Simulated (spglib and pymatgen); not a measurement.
Tl₄Bi in R-3m

Space group R-3m, hexagonal axes (No. 166); a = b = 3.498 Å, c = 44.685 Å, α = β = 90.00°, γ = 120.00°

| atom | site | symmetry | x | y | z |
|---|---|---|---|---|---|
| Tl | 6c | 3m | 0.0000 | 0.0000 | 0.3998 |
| Tl | 6c | 3m | 0.0000 | 0.0000 | 0.2002 |
| Bi | 3a | -3m | 0.0000 | 0.0000 | 0.0000 |

**Question.** Do the factor-group analysis of the Γ-point phonons.

**Answer.** Point group -3m, 5 atoms in the primitive cell, 15 modes. Γ = 2A1g + 2Eg + 3A2u + 3Eu. Acoustic: A2u + Eu. IR active: 2A2u + 2Eu. Raman active: 2A1g + 2Eg. Silent: none. (Labels as in phonopy's character tables, standard setting.)

Coordinates from mp-1216575 of the Materials Project (computed, not measured). Worked out with spglib and pymatgen to 0.01 Å.
